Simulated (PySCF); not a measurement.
Gas-phase reaction: 2 SiCl2F2 = SiCl2 + 2 Cl + SiF4

Energies from PySCF, thermal terms from the rigid-rotor harmonic-oscillator model, ideal gas at 1 bar. † marks an energy on the PBE0/def2-TZVP geometry and frequencies; other levels use their own. MP2 and CCSD(T) freeze the core. 6-31G* has spherical d functions here. Open shells (unrestricted): Cl (multiplicity 2); the rest are closed-shell singlets. Spin-orbit splitting is ignored; it lowers the true energy and changes the entropy of Cl. B3LYP is the form with VWN-RPA correlation. MP2 isn't extrapolated to the basis-set limit. CCSD(T) isn't extrapolated to the basis-set limit.

```tsv
level	ΔH°(298 K), kJ
B3LYP/6-31G*	664
CCSD(T)/def2-TZVPP†	708
HF/def2-TZVP†	(withheld)
MP2/def2-TZVPP†	760
PBE0/def2-SVP†	(withheld)
```

Fill in the missing entries.


- HF/def2-TZVP†, ΔH°(298 K), kJ: 572
- PBE0/def2-SVP†, ΔH°(298 K), kJ: 722
